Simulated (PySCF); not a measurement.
Gas-phase reaction: SiCl₃OH + SiCl + 2 SiH₂Cl = H₂SiO + 3 SiHCl₂

Energies from PySCF (xtb for GFN2), thermal terms from the rigid-rotor harmonic-oscillator model, ideal gas at 1 bar. † marks an energy on the PBE0/def2-TZVP geometry and frequencies; other levels use their own. CCSD(T) freezes the core. 6-31G* has spherical d functions here. Open shells (unrestricted): SiCl (multiplicity 2, electronic degeneracy 4), SiH₂Cl (multiplicity 2), SiHCl₂ (multiplicity 2); the rest are closed-shell singlets. GFN2 has no spin-polarisation term. Spin-orbit splitting is ignored; it lowers the true energy and changes the entropy of SiCl. SiCl₃OH, SiH₂Cl, H₂SiO, SiHCl₂: computed as isolated molecules; such fragments, hydroxides, amides, oligomers or adducts are transient or little studied in the gas. CCSD(T) isn't extrapolated to the basis-set limit; its ΔH°(298 K) is 101.8 kJ in def2-SVP and 88.8 kJ in def2-TZVPP. The harmonic model lacks anharmonicity and excited electronic states, which grow with temperature; levels with a mode under 35 cm⁻¹ are left out. Internal rotation in SiCl₃OH is treated as a harmonic vibration of one conformer, which makes the entropy rough. Warning, large T1 diagnostic: H₂SiO (CCSD(T)/def2-TZVPP†).

```
level                ΔE electronic, kJ  ΔH°(298 K), kJ  ΔS°(298 K), J/K  ΔG°(1600 K), kJ
-------------------  -----------------  --------------  ---------------  ---------------
BLYP/def2-TZVP†                     51              43               10               36
CCSD(T)/def2-TZVPP†                 97              89               10               82
GFN2-xTB                          -149            -154                8             -157
HF/6-31G*                          121             115               10              110
HF/def2-TZVP†                      117             108               10              102
PBE0/def2-QZVP†                     85              77               10               70
PBE0/def2-TZVP                      84              75               10               69
LDA/def2-TZVP†                      74              66               10               59
ωB97M-V/def2-TZVP†                  96              88               10               82
ωB97X-V/def2-TZVP†                  87              79               10               72
```
ΔH° is lowest at GFN2-xTB and highest at HF/6-31G*. No reference value is set beside these.
